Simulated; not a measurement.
An input for the program (CsCu2I3 (Cmcm)):

```yaml
crystal:
  lattice:
    - [5.27395, -6.58625, 0.0]
    - [5.27395, 6.58625, 0.0]
    - [0.0, 0.0, 6.09718]
  atoms:
    - { symbol: Cs, position: [0.3278, 0.6722, 0.25] }
    - { symbol: Cs, position: [0.6722, 0.3278, 0.75] }
    - { symbol: Cu, position: [0.851, 0.851, 0.0] }
    - { symbol: Cu, position: [0.149, 0.149, 0.5] }
    - { symbol: Cu, position: [0.149, 0.149, 0.0] }
    - { symbol: Cu, position: [0.851, 0.851, 0.5] }
    - { symbol: I, position: [0.8796, 0.1204, 0.25] }
    - { symbol: I, position: [0.1204, 0.8796, 0.75] }
    - { symbol: I, position: [0.836, 0.598, 0.25] }
    - { symbol: I, position: [0.164, 0.402, 0.75] }
    - { symbol: I, position: [0.598, 0.836, 0.75] }
    - { symbol: I, position: [0.402, 0.164, 0.25] }
kpoints:
  mp_grid: { grid: [4, 4, 4] }
hamiltonian:
  xc: r2scan
scf:
  occupations: { method: fixed }
  n_extra_bands: 290
output:
  optics: { e_range: [0, 25], de: 0.1, sigma: 0.2 }
```

```sh
dft run input.yaml --threads 24 --pin off --max-ram 82944MiB --backend cuda --events-out ev --progress --plain --runs-dir out --devices 1 --max-vram 78GiB
```

Question: Estimate wall time and host memory on 1 × NVIDIA GB200 (shared by 2 runs) with 24 threads of Arm Neoverse V2, shared host.

It took 39 s; on shared hardware allow 20 s to 78 s. Peak host memory was 9.6 GiB.

[Paths, hosts, dates, memory and timing lines, banners, echoed tables and standing remarks are left out of the program output.]

[Logs are printed without paths, hosts, clocks, repeated set-up lines and the standing remarks that a program may print on its own settings, such as how far it seeks lower states.]

[Runs of the session that timed out or met a known fault of the program may be left out.]

[Cells called generated may have been cut or substituted from an entry of the Crystallography Open Database or the Materials Project.]

[Hosts, paths, dates, database ids (printed as entryN), source tags and the programs' standing remarks are cut or masked in the printed files.]
